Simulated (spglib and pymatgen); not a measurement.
Space group R-3m, hexagonal axes (No. 166); a = 4.2013 Å, b = 4.2013 Å, c = 23.8055 Å, α = 90.00°, β = 90.00°, γ = 120.00°

| atom | site | symmetry | x | y | z |
|---|---|---|---|---|---|
| Rb | 3a | -3m | 0.0000 | 0.0000 | 0.0000 |
| Ho | 3b | -3m | 0.0000 | 0.0000 | 0.5000 |
| Se | 6c | 3m | 0.0000 | 0.0000 | 0.2316 |

**Question.** Compute the powder pattern for Co Kα radiation (λ = 1.79026 Å).

**Answer.** Simulated powder pattern, Co Kα, λ = 1.79026 Å (kinematic, ideal powder, no thermal factors, no anomalous dispersion; the 30 strongest lines at most, above 1 %, up to 2θ = 90°):

```json
[
 {"2θ (°)": "12.95", "d (Å)": "7.935", "I/Imax (%)": "33", "hkl": "(0003)"},
 {"2θ (°)": "26.08", "d (Å)": "3.968", "I/Imax (%)": "6.3", "hkl": "(0006)"},
 {"2θ (°)": "28.82", "d (Å)": "3.597", "I/Imax (%)": "3.0", "hkl": "(1 0 -1 1)"},
 {"2θ (°)": "29.81", "d (Å)": "3.480", "I/Imax (%)": "7.6", "hkl": "(0 1 -1 2)"},
 {"2θ (°)": "33.52", "d (Å)": "3.104", "I/Imax (%)": "100", "hkl": "(1 0 -1 4)"},
 {"2θ (°)": "42.24", "d (Å)": "2.484", "I/Imax (%)": "13", "hkl": "(1 0 -1 7)"},
 {"2θ (°)": "45.74", "d (Å)": "2.303", "I/Imax (%)": "33", "hkl": "(0 1 -1 8)"},
 {"2θ (°)": "50.44", "d (Å)": "2.101", "I/Imax (%)": "35", "hkl": "(1 1 -2 0)"},
 {"2θ (°)": "52.31", "d (Å)": "2.031", "I/Imax (%)": "6.7", "hkl": "(1 1 -2 3)"},
 {"2θ (°)": "53.40", "d (Å)": "1.992", "I/Imax (%)": "6.3", "hkl": "(1 0 -1 10)"},
 {"2θ (°)": "53.64", "d (Å)": "1.984", "I/Imax (%)": "4.6", "hkl": "(0 0 0 12)"},
 {"2θ (°)": "57.53", "d (Å)": "1.860", "I/Imax (%)": "7.6", "hkl": "(0 1 -1 11)"},
 {"2θ (°)": "57.65", "d (Å)": "1.857", "I/Imax (%)": "4.8", "hkl": "(1 1 -2 6)"},
 {"2θ (°)": "59.70", "d (Å)": "1.798", "I/Imax (%)": "1.2", "hkl": "(2 0 -2 2)"},
 {"2θ (°)": "61.93", "d (Å)": "1.740", "I/Imax (%)": "18", "hkl": "(0 2 -2 4)"},
 {"2θ (°)": "67.84", "d (Å)": "1.604", "I/Imax (%)": "3.4", "hkl": "(0 2 -2 7)"},
 {"2θ (°)": "68.67", "d (Å)": "1.587", "I/Imax (%)": "1.6", "hkl": "(0 0 0 15)"},
 {"2θ (°)": "70.44", "d (Å)": "1.552", "I/Imax (%)": "9.5", "hkl": "(2 0 -2 8)"},
 {"2θ (°)": "71.05", "d (Å)": "1.540", "I/Imax (%)": "5.2", "hkl": "(0 1 -1 14)"},
 {"2θ (°)": "76.53", "d (Å)": "1.445", "I/Imax (%)": "2.2", "hkl": "(0 2 -2 10)"},
 {"2θ (°)": "76.72", "d (Å)": "1.442", "I/Imax (%)": "9.9", "hkl": "(1 1 -2 12)"},
 {"2θ (°)": "80.00", "d (Å)": "1.393", "I/Imax (%)": "3.1", "hkl": "(2 0 -2 11)"},
 {"2θ (°)": "81.08", "d (Å)": "1.377", "I/Imax (%)": "2.4", "hkl": "(1 0 -1 16)"},
 {"2θ (°)": "81.88", "d (Å)": "1.366", "I/Imax (%)": "1.0", "hkl": "(1 2 -3 2)"},
 {"2θ (°)": "83.83", "d (Å)": "1.340", "I/Imax (%)": "16", "hkl": "(2 1 -3 4)"},
 {"2θ (°)": "85.19", "d (Å)": "1.323", "I/Imax (%)": "1.8", "hkl": "(0 0 0 18)"},
 {"2θ (°)": "89.19", "d (Å)": "1.275", "I/Imax (%)": "3.5", "hkl": "(2 1 -3 7)"},
 {"2θ (°)": "89.97", "d (Å)": "1.266", "I/Imax (%)": "5.1", "hkl": "(1 1 -2 15)"}
]
```

Coordinates from mp-10783 of the Materials Project (computed, not measured). Analysis: spglib and pymatgen, 0.01 Å.
